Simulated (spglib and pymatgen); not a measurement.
This cell was written in a non-standard basis with a shifted origin.

```
Cs2K2Cd3O5
1.0
   -6.39177     5.66658    -8.62632
    4.04801    -3.28837    -8.62632
   -2.66364    -3.28837    -8.62632
Cd Cs K O
6 4 4 10
Direct
  0.10071   0.01729   0.27006
  0.45201   0.20229   0.06606
  0.46291   0.18189   0.74946
  0.11161   0.99689   0.95346
  0.42221   0.86629   0.69426
  0.14141   0.33289   0.32526
  0.56981   0.49829   0.06856
  0.99381   0.70089   0.95096
  0.70671   0.97539   0.85806
  0.85691   0.22379   0.16146
  0.33001   0.59099   0.66456
  0.71041   0.78689   0.37096
  0.23361   0.60819   0.35496
  0.85321   0.41229   0.64856
  0.28321   0.28119   0.73166
  0.99951   0.13489   0.77616
  0.91751   0.79969   0.43236
  0.15991   0.70999   0.06086
  0.02891   0.23639   0.28026
  0.56411   0.06429   0.24336
  0.40371   0.48919   0.95866
  0.28041   0.91799   0.28786
  0.64611   0.39949   0.58716
  0.53471   0.96279   0.73926
```

Determine the space group and list the independent atoms.

Triclinic, point group -1, Pearson symbol aP24; the primitive cell holds 24 atoms. Sites, in one of the equivalent choices of origin:

Space group P-1 (No. 2); a = 6.712 Å, b = 9.439 Å, c = 9.608 Å, α = 65.65°, β = 73.91°, γ = 71.57°

```
atom  site  symmetry       x       y       z
----  ----  --------  ------  ------  ------
K       2i         1  0.9432  0.0482  0.3056
K       2i         1  0.7587  0.4286  0.0229
Cs      2i         1  0.0491  0.5751  0.6490
Cs      2i         1  0.3893  0.7120  0.2455
Cd      2i         1  0.4012  0.1811  0.4969
Cd      2i         1  0.1263  0.1404  0.9084
Cd      2i         1  0.4325  0.1702  0.1708
O       2i         1  0.1824  0.2823  0.0194
O       2i         1  0.4356  0.3643  0.2584
O       2i         1  0.6802  0.0014  0.5951
O       2i         1  0.1103  0.2529  0.6544
O       2i         1  0.7677  0.1219  0.0396
```

Coordinates from mp-650532 of the Materials Project (computed, not measured). By spglib and pymatgen, symprec 0.01 Å.
